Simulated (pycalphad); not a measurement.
Computed with pycalphad from the COST 507 light-alloy database (1999), at 1 atm. The database dates from 1999; later assessments differ in places, in temperatures and in the compounds included. Diffusion is slow at the low end, where real alloys seldom reach equilibrium.

Molar enthalpy of Ti-22.9Mn (at.%) in equilibrium (SER reference):

```
T (K)  H (kJ/mol)               phases
-----  ----------  -------------------
2150        76.61               LIQUID
2070        72.87               LIQUID
1990        69.14               LIQUID
1910        65.40               LIQUID
1830        61.68               LIQUID
1750        58.01               LIQUID
1710        56.20               LIQUID
1670        54.41               LIQUID
1590        47.83      LIQUID + BCC_A2
1510        39.11      BCC_A2 + LIQUID
1470        37.45               BCC_A2
1430        36.07               BCC_A2
1350        33.35               BCC_A2
1270        30.70               BCC_A2
1190        28.10               BCC_A2
1110        25.54  BCC_A2 + ALPHA_TIMN
1030        22.85  BCC_A2 + ALPHA_TIMN
950         20.23  BCC_A2 + ALPHA_TIMN
870         17.67  BCC_A2 + ALPHA_TIMN
790         11.67  HCP_A3 + ALPHA_TIMN
710          9.13  HCP_A3 + ALPHA_TIMN
630          6.67  HCP_A3 + ALPHA_TIMN
550          4.29  HCP_A3 + ALPHA_TIMN
```

Cooling from 1670 K to 1470 K, across the freezing range, releases 17.0 kJ/mol, or 343 J/g. The slope is 45 J/(mol K) in the liquid and 35 J/(mol K) just below the solidus, where it includes any heat of precipitation. Liquidus 1638 K, solidus 1507 K. Changes were sought between steps of 40 K, so a narrower field can be missed.

Database names, with the compositions (at.%) that they take in these runs: ALPHA_TIMN: Ti 50 Mn 50. BCC_A2 is bcc; HCP_A3 is hcp.
